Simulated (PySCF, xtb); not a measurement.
F3Si, SMILES F[Si](F)F (connectivity only; charge and spin as stated), charge +1, multiplicity 1.

Harmonic wavenumbers (cm⁻¹) from GFN2-xTB (xtb) at its own minimum, in rising order: 189, 189, 305, 865, 1199, 1200.

Problem. What does TPSSh-D3(BJ)/def2-TZVP in PySCF give at its own minimum? (Estimate from the structure and the level; the computed values follow.)

Solution. 302, 302, 341, 845, 1182, 1182. Paired by order, the mean absolute difference is 53 cm⁻¹ and the zero-point energies are 5.6 and 5.9 kcal/mol.
